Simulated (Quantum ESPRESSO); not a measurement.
Field gradients of Rb₂NaScF₆ from PBE PAW (JTH datasets; density from pw.x of a modified build of Quantum ESPRESSO, gradients reconstructed from it by a script), 30 Ha, k-mesh 5×5×5 through Γ:

```
NaRb2ScF6
1.0
    0.00000     4.37453     4.37453
    4.37453     0.00000     4.37453
    4.37453     4.37453     0.00000
Rb Na Sc F
2 1 1 6
Direct
  0.75000   0.75000   0.75000
  0.25000   0.25000   0.25000
  0.50000   0.50000   0.50000
  0.00000   0.00000   0.00000
  0.76677   0.23323   0.23323
  0.23323   0.76677   0.76677
  0.23323   0.76677   0.23323
  0.76677   0.23323   0.76677
  0.23323   0.23323   0.76677
  0.76677   0.76677   0.23323
```
The geometry is a computed Materials Project entry, not a measured one. It is Rb2NaScF6 in Fm-3m; whether this form has been observed was not checked. Stability against distortions was not tested. The run has no spin polarisation.

Vzz is the sum of three terms, each taken along its main axis: the smooth valence density, the ions (nucleus and frozen core) with the augmentation charges of all other spheres, and the all-electron minus smooth density in the atom's own sphere. The split hangs on the datasets.  Cores are frozen. Against all-electron runs on small test molecules, this scheme's |Vzz| missed by −6 to +4 % (−29 % in KF) on F.

```json
[
 {"site": "F (atoms 5, 6, 7, 8, 9, 10)", "smooth valence density": "-0.240", "ions and other spheres": "0.295", "own sphere": "[?]", "Vzz (a.u.)": "[?]"}
]
```

**Question.** What belongs in the gaps?

**Answer.** 
- F (atoms 5, 6, 7, 8, 9, 10), own sphere: 0.211
- F (atoms 5, 6, 7, 8, 9, 10), Vzz (a.u.): 0.266
